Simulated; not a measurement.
PbSe in P6₃/mmc

Space group P6₃/mmc (No. 194); a = b = 4.3074 Å, c = 7.5870 Å, α = β = 90.00°, γ = 120.00°

```csv
atom,site,symmetry,x,y,z
Pb,2a,-3m.,0.0000,0.0000,0.0000
Se,2c,-6m2,0.3333,0.6667,0.2500
```

In a 2×2×2 supercell of the conventional cell, repeated periodically, the Pb atom at (0.0000, 0.0000, 0.0000) of the first cell is removed; no atom relaxes.

### Question
Give the symmetry of the changed crystal and its independent sites.

### Answer
Trigonal, point group -3m (order 12, from 24), Pearson symbol hP31. Geometry alone; nothing is said of energy. Sites in one of the equivalent settings:

Space group P-3m1 (No. 164); a = 8.6148 Å, b = 8.6148 Å, c = 15.1739 Å, α = 90.00°, β = 90.00°, γ = 120.00°

```tsv
atom	site	symmetry	x	y	z
Pb	1b	-3m.	0.0000	0.0000	0.5000
Pb	3e	.2/m.	0.0000	0.5000	0.0000
Pb	3f	.2/m.	0.5000	0.5000	0.5000
Pb	2c	3m.	0.0000	0.0000	0.2500
Pb	6i	.m.	0.5000	0.5000	0.2500
Se	6i	.m.	0.1667	0.3333	0.1250
Se	6i	.m.	0.3333	0.1667	0.3750
Se	2d	3m.	0.6667	0.3333	0.1250
Se	2d	3m.	0.3333	0.6667	0.3750
```

Cell and atoms are relaxed ones (PBE, not spin-polarised, no dispersion term). The cell is a decorated prototype, which may or may not be a known phase. By spglib and pymatgen, symprec 0.01 Å.
